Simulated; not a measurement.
# The gap of Na2SrPbBr6 (perovskite-derived) (P4/mmm): a ladder of methods and an error budget, part 2 of 2

The study climbs from cheap functionals to G0W0 on Na2SrPbBr6 (perovskite-derived) (P4/mmm) and then asks what each convergence step is worth.

Density functionals, hybrids, G0W0, plane waves, PAW. Known limits of the many-body steps: not at the basis limit; no spin-orbit coupling; coarse k mesh.

So far. Step 4 (PBE+SOC): The gap stands −0.73 eV against PBE, and the conduction bottom moves to (0.500, 0.500, 0.500). Step 5 (r2SCAN): The gap stands +0.61 eV against PBE, and the conduction bottom moves to (0.500, 0.500, 0.000).

## (6) HSE06

The screened hybrid is the usual rung above semilocal functionals: a quarter of exact exchange, cut off beyond a few ångström.

This step: DFT, HSE06, plane waves, PAW.

input.yaml

```yaml
crystal:
  lattice:
    - [6.0014894859, 0.0, 0.0]
    - [0.0, 6.0014894859, 0.0]
    - [0.0, 0.0, 12.0227007023]
  atoms:
    - { symbol: Na, position: [0.0, 0.0, 0.7417748543] }
    - { symbol: Na, position: [0.0, 0.0, 0.2582251457] }
    - { symbol: Sr, position: [0.5, 0.5, 0.0] }
    - { symbol: Pb, position: [0.5, 0.5, 0.5] }
    - { symbol: Br, position: [0.5, 0.5, 0.7487910203] }
    - { symbol: Br, position: [0.5, 0.5, 0.2512089797] }
    - { symbol: Br, position: [0.5, 0.0, 0.0] }
    - { symbol: Br, position: [0.5, 0.0, 0.5] }
    - { symbol: Br, position: [0.0, 0.5, 0.0] }
    - { symbol: Br, position: [0.0, 0.5, 0.5] }
kpoints:
  mp_grid: { grid: [4, 4, 2] }
  band_path:
    path:
      - [0.0, 0.0, 0.0]
      - [0.0, 0.5, 0.0]
      - [0.5, 0.5, 0.0]
      - [0.0, 0.0, 0.5]
      - [0.0, 0.5, 0.5]
      - [0.5, 0.5, 0.5]
    npoints: 1
hamiltonian:
  xc: hse06
scf:
  occupations: { method: fixed }
  n_extra_bands: 7
output:
  eigenvalues: true
```

The run is started by

```sh
dft run input.yaml --threads 4 --pin off --max-ram 17510MiB --backend cpu --events-out ev --progress --plain --runs-dir out
```

Numbers of over 12 decimals in the logs are rounded to 6 here.

What it wrote:

```text
[...]
davidson cushion auto → on  (no smearing: the cushion is to keep the highest requested band from converging to the state above it; pin scf.eigensolver.cushion to override)
Crystal: 10 atoms, lattice volume = 433.032 Å³
Basis set: ecut = 420 eV, 8389 PW (Γ)
Bands: 49, of which v1, the nominal top of the filled ones, is band 42 counted from 1 (41 counted from 0)
Symmetry: 16 space group operations
[...]
k-points: 12 of 32
[...]
Fermi energy:    0.794650 eV
[...]
--- Band table (eV; the first three rows and the last of 12) ---
  k-point 0: bands = [... 38 lower, -0.8421, -0.8325, -0.6426, -0.6426, 3.7057, 4.8955, 5.8258, 6.1110, ... 3 higher]
  k-point 1: bands = [... 38 lower, -0.8404, -0.6474, -0.6474, -0.5199, 4.1232, 4.1575, 5.5572, 6.2842, ... 3 higher]
  k-point 2: bands = [... 38 lower, -0.8590, -0.7553, -0.7185, -0.6345, 4.1550, 5.0082, 5.8330, 5.8569, ... 3 higher]
  k-point 11: bands = [... 38 lower, -0.6427, -0.5933, -0.3188, 0.7946, 3.8379, 3.8379, 4.7642, 4.8110, ... 3 higher]
[key lines of the parts left out:]
Free energy (F): -35154.303272 eV
```

Wall time 3.2 min (4 threads of Arm Neoverse V2, shared host); peak memory 10 GiB.

Numbers from this step:

```yaml
gap: 2.911 eV
valence_top_at: A
conduction_bottom_at: Γ
least_direct_gap: 3.043 eV
```

The gap stands +0.77 eV against PBE.

## (7) G0W0, 2×2×2 mesh, 326 empty bands, screening to 48 eV

G0W0 replaces the xc potential by the self-energy, built once from these orbitals. Only a window of levels is corrected, while the sums run over the empty bands that the input names.

This step: G0W0 on PBE, plane waves, PAW.

input.yaml: that of step 6 with these lines changed.

```diff
@@ -17,18 +17,12 @@
 kpoints:
-  mp_grid: { grid: [4, 4, 2] }
-  band_path:
-    path:
-      - [0.0, 0.0, 0.0]
-      - [0.0, 0.5, 0.0]
-      - [0.5, 0.5, 0.0]
-      - [0.0, 0.0, 0.5]
-      - [0.0, 0.5, 0.5]
-      - [0.5, 0.5, 0.5]
-    npoints: 1
+  mp_grid: { grid: [2, 2, 2] }
 hamiltonian:
-  xc: hse06
+  xc: pbe
 scf:
   occupations: { method: fixed }
-  n_extra_bands: 7
-output:
-  eigenvalues: true
+gw:
+  n_empty_bands: 326
+  ecut_chi: 48
+  qp_bands: [v3, c3]
+  qp_kpoints: band_edges
+  screening: { model: contour_deformation }
```

What it wrote:

```text
[...]
Crystal: 10 atoms, lattice volume = 433.032 Å³
Basis set: ecut = 420 eV, 8389 PW (Γ)
Bands: 52, of which v1, the nominal top of the filled ones, is band 42 counted from 1 (41 counted from 0)
Symmetry: 16 space group operations
[...]
k-points: 6 of 8
[...]
1    41      0.1738   -19.4235     2.8897   -15.5212  0.7494    -0.8751    -0.8388  root
[...]
5    42      1.3029   -19.6384     1.9319   -17.2136  0.7606     0.8034     0.8099  root
     5    43      3.5990    -8.0125    -3.1418   -11.9531  0.7760     4.4162     4.3978  root
     5    44      3.5990    -8.0125    -3.1418   -11.9531  0.7760     4.4162     4.3978  root
     5    45      4.4153    -2.3814    -2.8048    -5.8208  0.8093     5.0617     5.0498  root
[key lines of the parts left out:]
SCF converged after 7 iterations
Free energy (F): -35135.549199 eV
Fermi energy:    1.302870 eV
```

Run time: 64 s. Hardware: 4 threads; peak memory 2.5 GiB.

Numbers from this step:

| Quantity | Value |
| --- | --- |
| bands summed | 368 |
| RPA ε∞ on this mesh (eigenvalues) | 2.911, 5.111, 5.111 |
| plane waves in the screening matrix | 345 |
| G0W0 gap on the mesh | 3.036 eV |
| k of the valence top | -0.5, -0.5, -0.5 |
| k of the conduction bottom | 0, 0, 0 |
| starting gap on the mesh | 2.110 eV |
| least direct G0W0 gap on the computed points | 3.588 eV |

The gap on the mesh goes from 2.11 eV to 3.04 eV, a correction of +0.93 eV. Between the two edge states, bare exchange in place of the xc potential would open the gap by 5.58 eV, and correlation takes back 4.65 eV. The start differs from the 2.14 eV found before because the density comes from another mesh.

## (8) G0W0, 2×2×2 mesh, 1292 empty bands, screening to 120 eV

Bands and screening cutoff are moved together, since each hides the error of the other.

input.yaml: that of step 7 with these lines changed.

```diff
@@ -23,4 +23,4 @@
 gw:
-  n_empty_bands: 326
-  ecut_chi: 48
+  n_empty_bands: 1292
+  ecut_chi: 120.0
   qp_bands: [v3, c3]
```

What it wrote:

```text
[...]
Crystal: 10 atoms, lattice volume = 433.032 Å³
Basis set: ecut = 420 eV, 8389 PW (Γ)
Bands: 52, of which v1, the nominal top of the filled ones, is band 42 counted from 1 (41 counted from 0)
Symmetry: 16 space group operations
[...]
k-points: 6 of 8
[...]
SCF iter   1: F=—  HF=-35135.555131 eV  |F-HF|=—  |Δ(HF+E_count)|=         —  Δρ=2.10e-3  dr2=2.85e-2  ethr=1.77e-3  ⟨swp⟩=5.0  Hψ=1251  notcnv=0  defer=43
[...]
SCF iter   7: F=-35135.549199 eV  HF=-35135.549199 eV  |F-HF|=2.22e-9  |Δ(HF+E_count)|=   7.99e-8  Δρ=1.41e-6  dr2=9.68e-9  ethr=1.19e-10  ⟨swp⟩=20.3  Hψ=1885  notcnv=0
SCF 1 converged in 7 iterations: F = -35135.549199 eV  dr2 = 9.68e-9
[...]
G₀W₀ screening: q 1/6
[... further progress lines ...]
SCF converged after 7 iterations
Free energy (F): -35135.549199 eV
[...]
Internal energy: -35135.549199 eV  (E = F + TS)
E sigma→0 (E₀):  -35135.549199 eV
Fermi energy:    1.302870 eV
[...]
--- Band table (eV; the first three rows and the last of 6) ---
  k-point 0: bands = [... 38 lower, 0.0084, 0.0110, 0.1775, 0.1775, 3.4130, 4.5533, 5.5494, 5.7059, ... 6 higher]
  k-point 1: bands = [... 38 lower, -0.0030, 0.1738, 0.1738, 0.1938, 3.8305, 3.8548, 5.1595, 5.8138, ... 6 higher]
  k-point 2: bands = [... 38 lower, 0.0056, 0.0147, 0.3685, 0.5962, 4.0330, 4.5531, 4.7700, 5.2312, ... 6 higher]
  k-point 5: bands = [... 38 lower, 0.1635, 0.3264, 0.4873, 1.3029, 3.5990, 3.5990, 4.4153, 4.4620, ... 6 higher]
[...]
0    40      0.0110   -18.8282     2.5795   -14.8509  0.7369    -1.4701    -1.3868  root
     0    41      0.1775   -19.4438     2.5076   -15.5481  0.7427    -1.2880    -1.2105  root
     0    42      0.1775   -19.4438     2.5076   -15.5481  0.7427    -1.2880    -1.2105  root
     0    43      3.4130    -2.4856    -2.7786    -5.6403  0.8150     3.7926     3.7891  root
     0    44      4.5533    -3.6876    -2.9039    -7.1433  0.7999     5.1141     5.1051  root
     0    45      5.5494    -3.0466    -3.0653    -6.4031  0.8005     5.8434     5.8406  root
     1    40      0.1738   -19.4235     2.5089   -15.5212  0.7428    -1.2978    -1.2195  root
     1    41      0.1738   -19.4235     2.5089   -15.5212  0.7428    -1.2978    -1.2195  root
     1    42      0.1938   -19.2221     2.1321   -15.9313  0.7431    -1.0126    -0.9649  root
     1    43      3.8305    -2.9373    -2.8113    -6.1720  0.8101     4.2585     4.2538  root
     1    44      3.8548    -3.3752    -2.8203    -6.6044  0.8076     4.2680     4.2637  root
     1    45      5.1595    -8.2211    -3.6090   -12.4072  0.7730     5.7459     5.7367  root
     2    40      0.0147   -19.3170     2.6106   -15.4200  0.7323    -1.3395    -1.2716  root
     2    41      0.3685   -19.4353     2.5253   -15.6394  0.7343    -0.9656    -0.9020  root
     2    42      0.5962   -19.5549     1.8225   -16.6787  0.7443    -0.4956    -0.4576  root
     2    43      4.0330    -8.4010    -3.5518   -12.4819  0.7688     4.5699     4.5621  root
     2    44      4.5531    -3.7372    -2.8845    -7.1795  0.8015     5.1199     5.1110  root
     2    45      4.7700    -3.0906    -2.9375    -6.6499  0.8023     5.4035     5.3917  root
     3    40      0.1684   -19.1675     2.6088   -15.2946  0.7299    -1.1607    -1.0957  root
     3    41      0.1950   -19.0636     2.5387   -15.2149  0.7347    -1.1852    -1.1150  root
     3    42      0.7146   -19.5967     1.7635   -16.7829  0.7472    -0.3723    -0.3357  root
     3    43      4.0371    -8.5664    -3.5464   -12.6422  0.7681     4.5742     4.5664  root
     3    44      4.6386    -3.3323    -2.9169    -6.8355  0.8023     5.2350     5.2249  root
     3    45      4.6688    -3.4262    -2.9089    -6.9213  0.8019     5.2651     5.2550  root
[...]
4    44      3.5959    -7.9471    -3.4579   -11.8942  0.7744     4.0915     4.0852  root
     4    45      4.1777    -1.9819    -2.8346    -5.3370  0.8131     4.7056     4.6982  root
     5    40      0.3264   -19.4857     2.5852   -15.6555  0.7299    -0.9804    -0.9186  root
     5    41      0.4873   -19.4933     2.4631   -15.6573  0.7424    -0.9603    -0.8857  root
     5    42      1.3029   -19.6384     1.4374   -17.2136  0.7539     0.2855     0.3155  root
     5    43      3.5990    -8.0125    -3.4515   -11.9531  0.7741     4.0943     4.0881  root
     5    44      3.5990    -8.0125    -3.4515   -11.9531  0.7741     4.0943     4.0881  root
     5    45      4.4153    -2.3814    -2.8810    -5.8208  0.8092     4.9826     4.9737  root
```

Elapsed: 15 min, on 4 threads; peak memory 12 GiB.

Numbers from this step:

```yaml
bands_summed: 1334
rpa_eps_infinity_on_this_mesh_eigenvalues: 2.900, 5.070, 5.070
plane_waves_in_the_screening_matrix: 1261
q_points_in_the_mesh: 8
g0w0_gap_on_the_mesh: 3.474 eV
k_of_the_valence_top: -0.5, -0.5, -0.5
k_of_the_conduction_bottom: 0, 0, 0
starting_gap_on_the_mesh: 2.110 eV
z_at_the_valence_top: 0.7539
z_at_the_conduction_bottom: 0.8150
least_direct_g0w0_gap_on_the_computed_points: 3.773 eV
```

Against the run with 2×2×2 mesh, 326 empty bands, screening to 48 eV, the gap moves by +0.44 eV.

Limits: finite bands, cutoff and mesh; no spin-orbit coupling; coarse k mesh. v1 is the top filled band, c1 the lowest empty one. Levels before and after the correction, in eV, zero at the valence-band top of each column:

|  | conduction bottom | valence top |
| --- | --- | --- |
| Kohn-Sham | 2.11 | 0.00 |
| G0W0 | 3.47 | 0.00 |

|  | level | occupation | energy (eV) |
| --- | --- | --- | --- |
| Kohn-Sham | Γ v3 | 2 | -1.292 |
| Kohn-Sham | Γ v2-v1 | 2 | -1.125 |
| Kohn-Sham | Γ c1 | 0 | 2.110 |
| Kohn-Sham | Γ c2 | 0 | 3.250 |
| Kohn-Sham | Γ c3 | 0 | 4.247 |
| Kohn-Sham | (-0.5 -0.5 -0.5) v3 | 2 | -0.976 |
| Kohn-Sham | (-0.5 -0.5 -0.5) v2 | 2 | -0.816 |
| Kohn-Sham | (-0.5 -0.5 -0.5) v1 | 2 | 0.000 |
| Kohn-Sham | (-0.5 -0.5 -0.5) c1-c2 | 0 | 2.296 |
| Kohn-Sham | (-0.5 -0.5 -0.5) c3 | 0 | 3.112 |
| G0W0 | Γ v3 | 2 | -1.702 |
| G0W0 | Γ v2-v1 | 2 | -1.526 |
| G0W0 | Γ c1 | 0 | 3.474 |
| G0W0 | Γ c2 | 0 | 4.790 |
| G0W0 | Γ c3 | 0 | 5.525 |
| G0W0 | (-0.5 -0.5 -0.5) v3 | 2 | -1.234 |
| G0W0 | (-0.5 -0.5 -0.5) v2 | 2 | -1.201 |
| G0W0 | (-0.5 -0.5 -0.5) v1 | 2 | 0.000 |
| G0W0 | (-0.5 -0.5 -0.5) c1-c2 | 0 | 3.773 |
| G0W0 | (-0.5 -0.5 -0.5) c3 | 0 | 4.658 |

The parts of the quasiparticle energy at the two band edges (eV; QP = start + Σx + Σc − Vxc):

| run | edge | start | Σx | Σc | Vxc | Z | QP |
| --- | --- | --- | --- | --- | --- | --- | --- |
| 368 bands | valence top | 1.30 | -19.64 | 1.93 | -17.21 | 0.76 | 0.81 |
| 368 bands | conduction bottom | 3.41 | -2.49 | -2.72 | -5.64 | 0.81 | 3.85 |
| 1334 bands | valence top | 1.30 | -19.64 | 1.44 | -17.21 | 0.75 | 0.32 |
| 1334 bands | conduction bottom | 3.41 | -2.49 | -2.78 | -5.64 | 0.81 | 3.79 |

## (9) The ladder

Times are wall times on 4 threads of Arm Neoverse V2, shared host, good to a factor of about two. G0W0 rows are gaps on the mesh, lowered by the amount that the mesh misses the start's edges, a rough step that assumes the same correction there.

| level | gap (eV) | least direct gap (eV) | time |
| --- | --- | --- | --- |
| PBE | 2.14 | 2.35 | 16 s |
| PBE+SOC | 1.41 | 1.41 | 66 s |
| r2SCAN | 2.75 | 2.75 | 12 s |
| HSE06 | 2.91 | 3.04 | 3.2 min |
| G0W0@PBE (326 empty bands) | 3.04 | - | 64 s |
| G0W0@PBE (1292 empty bands) | 3.47 | - | 15 min |

## (10) Adding up the best estimate

| term | eV | running total (eV) |
| --- | --- | --- |
| G0W0 on the mesh, top rung | 3.474 | 3.474 |
| to the limit, by a line in one over the bands through the two top rungs | +0.167 | 3.640 |
| spin-orbit change, from PBE | −0.732 | 2.909 |

## (11) What came out

```json
{
 "PBE gap": "2.14 eV, indirect",
 "HSE06": "2.91 eV",
 "G0W0, top rung on the mesh": "3.47 eV",
 "best estimate, G0W0@PBE with spin-orbit change": "2.91 eV",
 "GW settings of the top rung": "2×2×2 mesh, 1292 empty bands, screening to 120 eV",
 "known limits": "one-shot GW, static lattice; one k mesh, untested; coarse k mesh"
}
```

The best estimate for G0W0@PBE is 2.91 eV, direct by PBE+SOC, against 1.41 eV at the start (both with spin-orbit coupling). The limit rests on the two highest rungs, unchecked by another pair. Among the functionals HSE06 comes nearest: −0.73 eV from the estimate without its spin-orbit term (3.64 eV). A spin-orbit term this large, taken from DFT and added afterwards, is rough: it also changes the screening and the orbitals that GW builds on. The coupling also moves a band edge to another k point, so its change of the gap does not carry over to G0W0 exactly. All runs took 22 min, 77 % of it in G0W0. The 2×2×2 mesh is coarse for this cell (its supercell is 12 Å along the shortest edge). The RPA ε∞ on it, from the PBE start, is 2.90 and 5.07; such meshes misread the long-range screening, most where the gap is narrow.

[Paths, hosts, dates, memory and timing lines, banners, echoed tables and standing remarks are left out of the program output.]

[Logs are printed without paths, hosts, clocks, repeated set-up lines and the standing remarks that a program may print on its own settings, such as how far it seeks lower states.]

[Runs of the session that timed out or met a known fault of the program may be left out.]

[Cells called generated may have been cut or substituted from an entry of the Crystallography Open Database or the Materials Project.]

[Hosts, paths, dates, database ids (printed as entryN), source tags and the programs' standing remarks are cut or masked in the printed files.]
